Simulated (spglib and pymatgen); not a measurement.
Simulated powder pattern, Fe Kα, λ = 1.93735 Å (kinematic, ideal powder, no thermal factors, no anomalous dispersion; the 14 strongest lines at most, above 1 %, up to 2θ = 90°):

```tsv
2θ (°)	I/Imax (%)
21.77	2.4
29.47	5.7
39.03	5.1
43.29	53
44.38	9.2
45.13	100
56.38	50
60.56	11
63.73	20
64.89	1.6
73.64	24
74.43	8.3
82.24	16
83.84	17
```

Task: Pick the candidate that matches the pattern.
A) HoInRh, P-62m (No. 189), a = b = 7.4367 Å, c = 3.9158 Å, α = β = 90.00°, γ = 120.00°
B) HoSnRh, P-62m (No. 189), a = b = 7.5592 Å, c = 3.7544 Å, α = β = 90.00°, γ = 120.00°
C) Ho(GeRh)2, I4/mmm (No. 139), a = b = 4.1011 Å, c = 10.2593 Å, α = β = γ = 90.00°
D) Sr(GeRh)2, I4/mmm (No. 139), a = b = 4.1984 Å, c = 10.8404 Å, α = β = γ = 90.00°

Result: C, Ho(GeRh)2, I4/mmm (No. 139), a = b = 4.1011 Å, c = 10.2593 Å, α = β = γ = 90.00°

Other candidates: HoSnRh, DFT-relaxed, Materials Project mp-11971; Sr(GeRh)2, DFT-relaxed, Materials Project mp-10697; HoInRh, DFT-relaxed, Materials Project mp-11104.

Structure: Materials Project mp-569650, relaxed with DFT. Worked out with spglib and pymatgen to 0.01 Å.
